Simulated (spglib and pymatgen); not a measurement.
ZrRh₃ in Pm-3m

Space group Pm-3m (No. 221); a = 3.9341 Å, b = 3.9341 Å, c = 3.9341 Å, α = 90.00°, β = 90.00°, γ = 90.00°

| atom | site | symmetry | x | y | z |
|---|---|---|---|---|---|
| Zr | 1a | m-3m | 0.0000 | 0.0000 | 0.0000 |
| Rh | 3c | 4/mm.m | 0.0000 | 0.5000 | 0.5000 |

Do the factor-group analysis of the Γ-point phonons.

Point group m-3m, 4 atoms in the primitive cell, 12 modes. Γ = 3T1u + T2u. Acoustic: T1u. IR active: 2T1u. Raman active: none. Silent: T2u. (Labels as in phonopy's character tables, standard setting.)

Coordinates from mp-229 of the Materials Project (computed, not measured). Worked out with spglib and pymatgen to 0.01 Å.
